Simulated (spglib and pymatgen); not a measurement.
```cif
data_Cl24Cs8Rb4Tb4
_chemical_formula_sum 'Cs8 Rb4 Tb4 Cl24'
_space_group_name_H-M_alt 'Fm-3m'
_space_group_IT_number 225
_space_group_name_Hall '-F 4 2 3'
_cell_length_a 11.59356
_cell_length_b 11.59356
_cell_length_c 11.59356
_cell_angle_alpha 90.000
_cell_angle_beta 90.000
_cell_angle_gamma 90.000
loop_
_atom_site_label
_atom_site_type_symbol
_atom_site_symmetry_multiplicity
_atom_site_Wyckoff_symbol
_atom_site_fract_x
_atom_site_fract_y
_atom_site_fract_z
_atom_site_occupancy
Cs1 Cs 8 c 0.25000 0.25000 0.25000 1
Rb1 Rb 4 b 0.50000 0.50000 0.50000 1
Tb1 Tb 4 a 0.00000 0.00000 0.00000 1
Cl1 Cl 24 e 0.00000 0.00000 0.22889 1
```

Which lines does a powder of this crystal give with Cu Kα radiation (λ = 1.54184 Å)?

Simulated powder pattern, Cu Kα, λ = 1.54184 Å (kinematic, ideal powder, no thermal factors, no anomalous dispersion; the 30 strongest lines at most, above 1 %, up to 2θ = 90°):

```
2θ (°)  d (Å)  I/Imax (%)             hkl
------  -----  ----------  --------------
13.23   6.694          11           (111)
15.28   5.797         2.5           (200)
21.68   4.099         100           (220)
25.48   3.496         2.7           (311)
26.64   3.347          12           (222)
30.85   2.898          56           (400)
38.02   2.367          46           (422)
40.43   2.231         3.8     (511)+(333)
44.19   2.049          39           (440)
46.33   1.960         2.8           (531)
49.74   1.833          24           (620)
52.35   1.748         3.3           (622)
54.86   1.673          13           (444)
56.70   1.623         2.2     (551)+(711)
59.68   1.549          27           (642)
61.43   1.509         1.0     (553)+(731)
64.28   1.449         5.8           (800)
68.70   1.366          12     (822)+(660)
70.86   1.330         1.1           (662)
72.99   1.296          16           (840)
77.19   1.236         7.0           (664)
81.31   1.183          12           (844)
85.39   1.137          15  (862)+(10 2 0)
86.92   1.121         1.7     (951)+(773)
```

Coordinates from mp-1112115 of the Materials Project (computed, not measured). By spglib and pymatgen, symprec 0.01 Å.
